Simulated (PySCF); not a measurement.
Gas-phase reaction: 2 GeCl₃ + 4 H + GeH₂ = 3 GeH₂Cl₂

Method: PySCF energies plus ideal-gas RRHO corrections (1 bar). † marks an energy on the PBE0/def2-TZVP geometry and frequencies; other levels use their own. MP2 freezes the core. 6-31G* has spherical d functions here. Open shells (unrestricted): GeCl₃ (multiplicity 2), H (multiplicity 2); the rest are closed-shell singlets. B3LYP is the form with VWN-RPA correlation. Ge: all electrons, no relativistic terms. GeCl₃, GeH₂: computed as isolated molecules; such fragments, hydroxides, amides, oligomers or adducts are transient or little studied in the gas. MP2 isn't extrapolated to the basis-set limit.

B3LYP/6-31G* gives ΔH°(298 K) = -1221 kJ.

Problem. What do PBE/def2-TZVP†, MP2/def2-TZVPP†, HF/6-31G* give?

Solution. PBE/def2-TZVP†: -1193 kJ; MP2/def2-TZVPP†: -1269 kJ; HF/6-31G*: -1030 kJ. For scale, ΔH°(298 K) is -1221 kJ at this level, -1264 kJ at ωB97M-V/def2-TZVP†, and runs from -1347 to -1030 kJ over the 19 levels computed († marks an energy on the PBE0/def2-TZVP geometry).
